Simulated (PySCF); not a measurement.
Gas-phase reaction: ZrOCl2 + O = ZrO2 + 2 Cl

Energies from PySCF (xtb for GFN2), thermal terms from the rigid-rotor harmonic-oscillator model, ideal gas at 1 bar. † marks an energy on the PBE0/def2-TZVP geometry and frequencies; other levels use their own. MP2 and CCSD(T) freeze the core. Open shells (unrestricted): O (multiplicity 3), Cl (multiplicity 2); the rest are closed-shell singlets. GFN2 has no spin-polarisation term. Spin-orbit splitting is ignored; it lowers the true energy and changes the entropy of O, Cl. Zr: scalar-relativistic def2 core potential, no spin-orbit coupling. ZrOCl2: computed as isolated molecules; such fragments, hydroxides, amides, oligomers or adducts are transient or little studied in the gas. MP2 isn't extrapolated to the basis-set limit. CCSD(T) isn't extrapolated to the basis-set limit. Warning, large T1 diagnostic: ZrO2, ZrOCl2 (CCSD(T)/def2-SVP†).

```csv
level,"ΔH°(298 K), kJ"
CCSD(T)/def2-SVP†,338
GFN2-xTB,158
HF/def2-TZVP†,?
M06-2X/def2-TZVP†,?
MP2/def2-SVP†,307
PBE/def2-SVP,302
PBE/def2-TZVP†,291
PBE0/def2-TZVP,343
LDA/def2-TZVP†,?
ωB97M-V/def2-TZVP†,?
```

Complete the blanks.


- HF/def2-TZVP†, ΔH°(298 K), kJ: 484
- M06-2X/def2-TZVP†, ΔH°(298 K), kJ: 354
- LDA/def2-TZVP†, ΔH°(298 K), kJ: 295
- ωB97M-V/def2-TZVP†, ΔH°(298 K), kJ: 355
